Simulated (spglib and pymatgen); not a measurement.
Tl5Se3: tetragonal, a = 8.5945 Å, b = 8.5945 Å, c = 12.8188 Å, α = 90.00°, β = 90.00°, γ = 90.00°.

Q: Compute d for (3 -1 3) and (322) and their interplanar angle.

A: d(3 -1 3) = 2.293 Å, d(322) = 2.234 Å, angle between normals 47.7°; both lie in the zone [-8 3 9].

Q: Give the spacings of the planes (233) and (0 -1 1) and the angle between them.

A: d(233) = 2.082 Å, d(0 -1 1) = 7.139 Å, angle between normals 109.4°; both lie in the zone [3 -1 -1].

Q: Give the spacings of the planes (123) and (3 0 -2) and the angle between them.

A: d(123) = 2.858 Å, d(3 0 -2) = 2.615 Å, angle between normals 88.2°; both lie in the zone [-4 11 -6].

Structure: Materials Project mp-21657, relaxed with DFT. By spglib and pymatgen, symprec 0.01 Å.
